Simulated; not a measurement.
# Lattice dynamics of (KCl)2(SrS)2 [001] superlattice, started as rocksalt type, part 2 of 2

Wanted: phonon frequencies of (KCl)2(SrS)2 [001] superlattice, started as rocksalt type and what follows from them.

DFT PBE, scalar-relativistic, plane waves, PAW.

So far. Step 3 (Relaxing to small forces for the phonons): The largest force component left is 0.21 meV/Å and the pressure is 0.000 GPa, within the tolerances set. The cell now holds 29.55 Å³/atom. The relaxed cell has a = 4.343, c = 12.534 Å (conventional setting).

The structure was built from a prototype and need not be the compound's stable phase.

### 4. Zone-centre response

The zone centre is the only wavevector solved here; it holds the modes that light can see, as far as symmetry allows. The response to a homogeneous field gives the Born charges and the dielectric tensor, and its change with displacement the Raman tensors.

input.yaml

```yaml
crystal:
  lattice:
    - [3.0708889123, 3.0708889123, 0.0]
    - [-3.0708889123, 3.0708889123, 0.0]
    - [0.0, 0.0, 12.5338892611]
  atoms:
    - { symbol: Cl, position: [0.5, 0.5, -0.0077512773] }
    - { symbol: Cl, position: [0.0, 0.0, 0.2577512773] }
    - { symbol: K, position: [0.0, 0.0, -0.0039278937] }
    - { symbol: K, position: [0.5, 0.5, 0.2539278937] }
    - { symbol: S, position: [0.5, 0.5, 0.5057925485] }
    - { symbol: S, position: [0.0, 0.0, 0.7442074515] }
    - { symbol: Sr, position: [0.0, 0.0, 0.5072873001] }
    - { symbol: Sr, position: [0.5, 0.5, 0.7427126999] }
kpoints:
  mp_grid: { grid: [8, 8, 2] }
hamiltonian:
  xc: pbe
scf:
  occupations: { method: fixed }
output:
  eigenvalues: true
phonons:
  method: dfpt
  dielectric: true
  rigid_motions: translations
  raman: true
```

Run with:

```sh
dft run input.yaml --threads 8 --pin off --max-ram 14336MiB --backend cpu --events-out ev --progress --plain --runs-dir out
```

Numbers of over 12 decimals in the logs are rounded to 6 here.

The program printed:

```text
[...]
Crystal: 8 atoms, lattice volume = 236.398 Å³
Basis set: ecut = 420 eV, 4617 PW (Γ), exchange–correlation on 60×60×192 points (8 copies of the dense FFT grid, shifted against one another)
Bands: 40, of which v1, the nominal top of the filled ones, is band 32 counted from 1 (31 counted from 0)
Symmetry: 16 space group operations
k-points: 42 of 128 (irreducible under 2 space group operations, time reversal used)
[...]
SCF iter   1: F=—  HF=-14143.348733 eV  |F-HF|=—  |Δ(HF+E_count)|=         —  Δρ=5.28e-4  dr2=1.34e-3  ethr=1.77e-3  ⟨swp⟩=6.2  Hψ=6979  notcnv=0  defer=235
[...]
SCF iter   8: F=-14143.349526 eV  HF=-14143.349526 eV  |F-HF|=2.55e-11  |Δ(HF+E_count)|=   1.05e-9  Δρ=8.86e-8  dr2=2.46e-11  ethr=1.00e-12  ⟨swp⟩=21.0  Hψ=14440  notcnv=0
SCF 1 converged in 8 iterations: F = -14143.349526 eV  dr2 = 2.46e-11
[...]
DFPT response loops at Γ: preconditioner auto → Resta (q_TF=auto, 2.194 Å⁻¹)  ε∞=4.6 (no band partly filled); β = 1.00, the filter's whole step (`scf.mixing.beta` (0.50) is not read by the response loops at its default; to damp them type it under 1.00, their step now; it binds the ground state too); Broyden in place of MSR1
── the response to a field inside a basis, on 8×8×4 k-points: an SCF that follows is theirs, and a resumed run solves both again ──
Bands: 33, of which v1, the nominal top of the filled ones, is band 32 counted from 1 (31 counted from 0)
k-points: 20 of 256
[...]
Eigensolver: Dense (20 Hₖ)
SCF iter   1: F=—  HF=-14143.222922 eV  |F-HF|=—  |Δ(HF+E_count)|=         —  Δρ=3.44e-4  dr2=7.12e-5  ethr=1.00e-1
[...]
SCF iter   7: F=-14143.222993 eV  HF=-14143.222993 eV  |F-HF|=1.09e-11  |Δ(HF+E_count)|=  2.64e-10  Δρ=6.27e-8  dr2=1.24e-11  ethr=1.00e-12
SCF 1 converged in 7 iterations: F = -14143.222993 eV  dr2 = 1.24e-11
[...]
SCF converged after 8 iterations
Free energy (F): -14143.349526 eV
[...]
Internal energy: -14143.349526 eV  (E = F + TS)
E sigma→0 (E₀):  -14143.349526 eV
Fermi energy:    4.215945 eV
[...]
--- Band table (eV; the first three rows and the last of 42) ---
  k-point 0: bands = [... 28 lower, 3.9656, 3.9656, 4.2159, 4.2159, 7.1084, 7.4175, 8.0381, 8.7676, ... 4 higher]
  k-point 1: bands = [... 28 lower, 3.9668, 3.9668, 4.2135, 4.2135, 7.1163, 7.9696, 7.9861, 8.0516, ... 4 higher]
  k-point 2: bands = [... 28 lower, 3.8681, 3.8691, 3.8954, 4.0829, 7.4395, 7.7087, 8.3055, 9.0051, ... 4 higher]
  k-point 41: bands = [... 28 lower, 3.6067, 3.6067, 3.6525, 3.6525, 7.5868, 7.5868, 8.7193, 8.7193, ... 4 higher]
--- Phonons (Γ-DFPT): 8 representative perturbations + reference, on 42 of 128 k-points (Σ response iterations 24) ---
  k mesh reduced under 2 symmetry operations, with k and −k counted as one. Each operation leaves every solved perturbation unchanged. A smaller set is not considered because the run solves the response to a homogeneous field
  ASR residual: 1.453e-4 → 0.000e0 eV/Å²; symmetrization residual: 8.471e-6 eV/Å²
  ASR residual per site (eV/Å²): 1.14e-4 1.14e-4 1.39e-4 1.39e-4 2.54e-5 2.54e-5 1.45e-4 1.45e-4
  Γ frequencies (cm⁻¹): 0.00 0.00 0.00 51.23 51.23 52.01 52.01 76.02 76.02 100.26 107.49 119.92 122.70 149.80 152.23 152.23 160.08 160.08 170.29 170.29 171.52 171.52 216.29 228.10
  ε∞ (high-frequency dielectric tensor):
        3.462264    -0.000000    -0.000000
       -0.000000     3.462264     0.000000
       -0.000000     0.000000     3.088279
  ε⁰ (static dielectric tensor: ions relaxed, cell fixed):
        9.097759     0.000000     0.000000
        0.000000     9.097759     0.000000
        0.000000     0.000000     8.756871
  ε⁰ − ε∞ (ionic part):
        5.635495     0.000000     0.000000
        0.000000     5.635495     0.000000
        0.000000     0.000000     5.668592
  softest optical mode at Γ: 51.23 cm⁻¹; the repairs (sum rule, projections) moved no ω² at Γ by more than (1.64 cm⁻¹)²
  Born effective charges Z* (e; rows j = field, columns β = displacement):
    site 0:
        -1.10954   -0.00000    0.00000
         0.00000   -1.10954   -0.00000
         0.00000   -0.00000   -1.52266
    site 1:
        -1.10954   -0.00000    0.00000
        -0.00000   -1.10954   -0.00000
         0.00000   -0.00000   -1.52266
    site 2:
         1.10061   -0.00000   -0.00000
        -0.00000    1.10061    0.00000
        -0.00000    0.00000    1.33073
    site 3:
         1.10061   -0.00000   -0.00000
        -0.00000    1.10061    0.00000
        -0.00000    0.00000    1.33073
    site 4:
        -2.44208   -0.00000   -0.00000
         0.00000   -2.44208   -0.00000
         0.00000   -0.00000   -1.59459
    site 5:
        -2.44208    0.00000    0.00000
         0.00000   -2.44208    0.00000
         0.00000   -0.00000   -1.59459
    site 6:
         2.45100   -0.00000   -0.00000
        -0.00000    2.45100    0.00000
        -0.00000    0.00000    1.78652
    site 7:
         2.45100   -0.00000    0.00000
        -0.00000    2.45100    0.00000
         0.00000    0.00000    1.78652
  Z* charge neutrality: 2.550e-2 e pre-enforcement
  solved inside a basis spanned on kpoints, on 8×8×4 k-points: ε∞ is read to err by 1.7e-2, Z* by 1.6e-2 e (field_mesh: kpoints solves on kpoints); Z* is corrected for what the basis lacks
  Raman tensors (in the event stream and the table raman_tensors.tsv): an entry may err by 1.7e-1 Å², one of the second-order susceptibility by 9.1e-19 pm/V (basis, points and sum rule); their sum over the sites missed zero by 4.441e-16 Å² ahead of its enforcement
  optical modes at Γ without the LO–TO term, one row a degenerate level:
      ω (cm⁻¹)  modes    IR ((D/Å)²/amu)  static Raman (Å⁴/amu)  depolarisation
         51.23      2             0.0000                 0.1647           0.750
         52.01      2             0.0225                 0.0000               —
         76.02      2             0.0000                 0.0517           0.750
        100.26      1             2.6149                 0.0000               —
        107.49      1             0.0000                 8.4042           0.006
        119.92      1             0.0000                 0.1561           0.188
        122.70      1             4.6099                 0.0000               —
        149.80      1             0.0000                 7.1179           0.001
        152.23      2            25.6573                 0.0000               —
        160.08      2             0.0000                 0.0326           0.750
        170.29      2             3.8774                 0.0000               —
        171.52      2             0.0000                 0.0217           0.750
        216.29      1             0.0000                 0.7172           0.618
        228.10      1             3.2231                 0.0000               —
  optical modes at Γ + LO–TO along q̂ = [1.0000, 0.0000, 0.0000]:
      ω (cm⁻¹)  modes    IR ((D/Å)²/amu)  static Raman (Å⁴/amu)  depolarisation
         51.23      2             0.0000                 0.1647           0.750
         52.01      1             0.0113                 0.0000               —
         52.11      1             0.0014                 0.0000               —
         76.02      2             0.0000                 0.0517           0.750
        100.26      1             2.6149                 0.0000               —
        107.49      1             0.0000                 8.4042           0.006
        119.92      1             0.0000                 0.1561           0.188
        122.70      1             4.6099                 0.0000               —
        149.80      1             0.0000                 7.1179           0.001
        152.23      1            12.8287                 0.0000               —
        160.08      2             0.0000                 0.0326           0.750
        167.69      1             0.0484                 0.0000               —
        170.29      1             1.9387                 0.0000               —
        171.52      2             0.0000                 0.0217           0.750
        216.29      1             0.0000                 0.7172           0.618
        228.10      1             3.2231                 0.0000               —
        250.10      1            14.7288                 0.0000               —
  optical modes at Γ + LO–TO along q̂ = [0.0000, 1.0000, 0.0000]:
      ω (cm⁻¹)  modes    IR ((D/Å)²/amu)  static Raman (Å⁴/amu)  depolarisation
         51.23      2             0.0000                 0.1647           0.750
         52.01      1             0.0113                 0.0000               —
         52.11      1             0.0014                 0.0000               —
         76.02      2             0.0000                 0.0517           0.750
        100.26      1             2.6149                 0.0000               —
        107.49      1             0.0000                 8.4042           0.006
        119.92      1             0.0000                 0.1561           0.188
        122.70      1             4.6099                 0.0000               —
        149.80      1             0.0000                 7.1179           0.001
        152.23      1            12.8287                 0.0000               —
        160.08      2             0.0000                 0.0326           0.750
        167.69      1             0.0484                 0.0000               —
        170.29      1             1.9387                 0.0000               —
        171.52      2             0.0000                 0.0217           0.750
        216.29      1             0.0000                 0.7172           0.618
        228.10      1             3.2231                 0.0000               —
        250.10      1            14.7288                 0.0000               —
  optical modes at Γ + LO–TO along q̂ = [0.0000, 0.0000, 1.0000]:
      ω (cm⁻¹)  modes    IR ((D/Å)²/amu)  static Raman (Å⁴/amu)  depolarisation
         51.23      2             0.0000                 0.1647           0.750
         52.01      2             0.0225                 0.0000               —
         76.02      2             0.0000                 0.0517           0.750
        107.49      1             0.0000                 8.4042           0.006
        107.50      1             0.0763                 0.0000               —
        119.92      1             0.0000                 0.1561           0.188
        149.80      1             0.0000                 7.1179           0.001
        152.23      2            25.6573                 0.0000               —
        160.08      2             0.0000                 0.0326           0.750
        169.23      1             3.0477                 0.0000               —
        170.29      2             3.8774                 0.0000               —
        171.52      2             0.0000                 0.0217           0.750
        216.29      1             0.0000                 0.7172           0.618
        259.74      1             7.3240                 0.0000               —
```

The job ended after 3.1 min (8 threads of Arm Neoverse V2, shared host; peak memory 2.6 GiB).

This step gave:

```
sum-rule residual before enforcement                    : 1.45e-4 eV/Å²
miss of the charge sum rule                             : 0.02550 e
estimated error of the dielectric tensor                : 0.01679
estimated error of the Born charges                     : 0.01562 e
point group                                             : 4/mmm
highest optical mode at the zone centre (no LO-TO term) : 228.1 cm⁻¹
lowest optical zone-centre mode                         : 51.23 cm⁻¹
mean high-frequency dielectric constant                 : 3.338
largest Born charge (third of the trace)                : 2.230 e
mean static dielectric constant                         : 8.984
top of the zone-centre spectrum with the field          : 259.7 cm⁻¹
```

Without the LO-TO term. Patterns of degenerate modes are one choice out of their space. The modes at Γ (shares of kinetic energy by element, %):

```tsv
mode	frequency (cm⁻¹)	symmetry	Cl %	K %	S %	Sr %
1	0.0	acoustic	18	20	17	45
2	0.0	acoustic	18	20	17	45
3	0.0	acoustic	18	20	17	45
4	51.2	Eg	40	46	3	11
5	51.2	Eg	40	46	3	11
6	52.0	Eu	28	33	8	30
7	52.0	Eu	28	33	8	30
8	76.0	Eg	6	8	13	72
9	76.0	Eg	6	8	13	72
10	100.3	A2u	63	4	1	32
11	107.5	A1g	41	36	2	21
12	119.9	A1g	7	51	4	38
13	122.7	A2u	15	76	6	4
14	149.8	A1g	51	5	5	40
15	152.2	Eu	0	1	74	25
16	152.2	Eu	0	1	74	25
17	160.1	Eg	1	1	83	16
18	160.1	Eg	1	1	83	16
19	170.3	Eu	53	46	1	0
20	170.3	Eu	53	46	1	0
21	171.5	Eg	53	46	1	0
22	171.5	Eg	53	46	1	0
23	216.3	A1g	2	8	90	1
24	228.1	A2u	4	0	76	19
```

Displacements in mode 4 (51.2 cm⁻¹), the largest set to 1:
```
Cl1 -0.07 -0.98  0.00
Cl2  0.07  0.98  0.00
K3  -0.08 -1.00  0.00
K4   0.08  1.00  0.00
S5   0.02  0.28  0.00
S6  -0.02 -0.28  0.00
Sr7  0.03  0.34  0.00
Sr8 -0.03 -0.34  0.00
```

Displacements in mode 13 (122.7 cm⁻¹), the largest set to 1:
```
Cl1  0.00  0.00 -0.46
Cl2  0.00  0.00 -0.46
K3   0.00  0.00  1.00
K4   0.00  0.00  1.00
S5   0.00  0.00 -0.31
S6   0.00  0.00 -0.31
Sr7  0.00  0.00 -0.15
Sr8  0.00  0.00 -0.15
```

Optical modes at the zone centre, without and with the macroscopic field of the longitudinal modes; each column is sorted by frequency, so a row need not hold one and the same mode. Modes with and without the field, by row:

```tsv
rank among optical modes	no field (cm⁻¹)	q along (1, 0, 0) (cm⁻¹)	q along (0, 0, 1) (cm⁻¹)
1	51.2	51.2	51.2
2	51.2	51.2	51.2
3	52	52	52
4	52	52.1	52
5	76	76	76
6	76	76	76
7	100.3	100.3	107.5
8	107.5	107.5	107.5
9	119.9	119.9	119.9
10	122.7	122.7	149.8
11	149.8	149.8	152.2
12	152.2	152.2	152.2
13	152.2	160.1	160.1
14	160.1	160.1	160.1
15	160.1	167.7	169.2
16	170.3	170.3	170.3
17	170.3	171.5	170.3
18	171.5	171.5	171.5
19	171.5	216.3	171.5
20	216.3	228.1	216.3
21	228.1	250.1	259.7
```

Born charge (rows field, columns displacement) (e), principal values of the symmetric part by kind of site:

```tsv
atom	atoms with these values	low	middle	high	mean
Cl1	2	-1.52	-1.11	-1.11	-1.25
K3	2	1.10	1.10	1.33	1.18
S5	2	-2.44	-2.44	-1.59	-2.16
Sr7	2	1.79	2.45	2.45	2.23
```

In full for S5:

```
-2.44  0.00  0.00
 0.00 -2.44  0.00
 0.00  0.00 -1.59
```

High-frequency dielectric tensor:

```
3.46 0.00 0.00
0.00 3.46 0.00
0.00 0.00 3.09
```

Static dielectric tensor (ions relaxed, fixed cell):

```
9.10 0.00 0.00
0.00 9.10 0.00
0.00 0.00 8.76
```

Transverse modes. Infrared lines, with heights relative to the strongest:

```tsv
position (cm⁻¹)	relative intensity
51	0.0
52	0.1
76	0.0
100	10
108	0.0
120	0.0
123	18
150	0.0
152	100
160	0.0
170	15
172	0.0
216	0.0
228	13
```

Activity x (w_L - w)^4 (n + 1)/w, 532 nm, 300 K; modes without the macroscopic field alone. Raman lines, with heights relative to the strongest:

```tsv
position (cm⁻¹)	relative intensity
51	7.7
52	0.0
76	1.2
100	0.0
108	100
120	1.5
123	0.0
150	47
152	0.0
160	0.2
170	0.0
172	0.1
216	2.6
228	0.0
```

Before it was imposed, the acoustic sum rule was missed by 1.5e-4 eV/Å² and the charge sum rule by 0.025 e. Small misses are needed for a sound result but don't prove that mesh and cutoff are converged. The lowest optical mode is real, 51.2 cm⁻¹.

### 5. Isotope substitution, element Cl, natural mass 35.45 amu

An isotope changes the mass and not the force constants, so no new electronic calculation is needed; the shifts show which modes move this element.

The same force constants with the mass of Cl changed from 35.450 to 36.966 u (phonopy, no LO-TO term). Both lists are sorted by frequency; levels can cross, so a row need not hold one and the same mode. Modes under 3 cm⁻¹ are left out. Isotope shifts, by row:

```tsv
q	rank	natural mass (cm⁻¹)	changed mass (cm⁻¹)
0 0 0	4	51.23	50.8
0 0 0	5	51.23	50.8
0 0 0	6	52.01	51.71
0 0 0	7	52.01	51.71
0 0 0	8	76.02	75.92
0 0 0	9	76.02	75.92
0 0 0	10	100.3	98.93
0 0 0	11	107.5	106.5
0 0 0	12	119.9	119.8
0 0 0	13	122.7	122.3
0 0 0	14	149.8	148.3
0 0 0	15	152.2	152.2
0 0 0	16	152.2	152.2
0 0 0	17	160.1	160.1
0 0 0	18	160.1	160.1
0 0 0	19	170.3	168.4
0 0 0	20	170.3	168.4
0 0 0	21	171.5	169.7
0 0 0	22	171.5	169.7
0 0 0	23	216.3	216.2
0 0 0	24	228.1	227.9
```

A mode of this element alone would shift by -2.07 %. The highest zone-centre frequency without the field goes from 228.1 to 227.9 cm⁻¹ (-0.1 %). The product of the frequency ratios over all optical modes at Γ is 0.893; the product rule, (m/m′)^(3k/2) (M′/M)^(3/2) with k = 2 such atoms and M the mass of the cell, gives 0.892.

### 6. Isotope substitution, element K, natural mass 39.0983 amu

The same for K, from 39.10 to 40.96 u.

A mode of this element alone would shift by -2.30 %. The highest zone-centre frequency without the field goes from 228.1 to 228.1 cm⁻¹ (-0.0 %). The product of the frequency ratios over all optical modes at Γ is 0.882; the product rule, (m/m′)^(3k/2) (M′/M)^(3/2) with k = 2 such atoms and M the mass of the cell, gives 0.882.

### 7. Another isotope, element S, natural mass 32.06 amu

The same for S, from 32.06 to 33.97 u.

A mode of this element alone would shift by -2.85 %. The highest zone-centre frequency without the field goes from 228.1 to 223.2 cm⁻¹ (-2.2 %). The product of the frequency ratios over all optical modes at Γ is 0.853; the product rule, (m/m′)^(3k/2) (M′/M)^(3/2) with k = 2 such atoms and M the mass of the cell, gives 0.853.

### 8. Isotope substitution, element Sr, natural mass 87.62 amu

The same for Sr, from 87.62 to 85.91 u.

A mode of this element alone would shift by +0.99 %. The highest zone-centre frequency without the field goes from 228.1 to 228.5 cm⁻¹ (+0.2 %). The product of the frequency ratios over all optical modes at Γ is 1.047; the product rule, (m/m′)^(3k/2) (M′/M)^(3/2) with k = 2 such atoms and M the mass of the cell, gives 1.047.

### 9. What came out

| Quantity | Value |
| --- | --- |
| space group after relaxation (within 0.01 Å) | P4/nmm |
| volume per atom | 29.5 Å³ |
| gap on the k-mesh | 2.89 eV |
| highest optical mode at the zone centre (no LO-TO term) | 228 cm⁻¹ |
| top of the zone-centre spectrum with the field | 260 cm⁻¹ |
| lowest optical zone-centre mode | 51.2 cm⁻¹ |
| mean high-frequency dielectric constant | 3.34 |
| mean static dielectric constant | 8.98 |
| largest Born charge (third of the trace) | 2.23 e |
| imaginary modes at Γ (the only wavevector solved) | none |

The structure is stable against zone-centre distortions, since no mode there is imaginary; runs at other wavevectors are not part of this account. Without the field, the optical modes at Γ span 51 to 228 cm⁻¹. The dispersion is not part of this account. The highest mode in this list at Γ, 228.1 cm⁻¹, is mostly motion of S (76 % of the kinetic energy). With the macroscopic field of the longitudinal modes the top of the zone-centre spectrum lies at 260 cm⁻¹, against 228 cm⁻¹ without it. Lattice motion raises the mean dielectric constant from 3.338 to 8.984. The strongest infrared line is at 152 cm⁻¹. Averaged over orientations, the strongest Raman line at 532 nm and 300 K is at 108 cm⁻¹. The starting cell was built on a prototype and not taken from a measurement, so the phase need not exist. These are harmonic frequencies at zero temperature: anharmonic shifts, linewidths and thermal expansion are left out.

[Logs are printed without paths, hosts, clocks, repeated set-up lines and the standing remarks that a program may print on its own settings, such as how far it seeks lower states.]

[Hosts, paths, dates, database ids (printed as entryN), source tags and the programs' standing remarks are cut or masked in the printed files.]
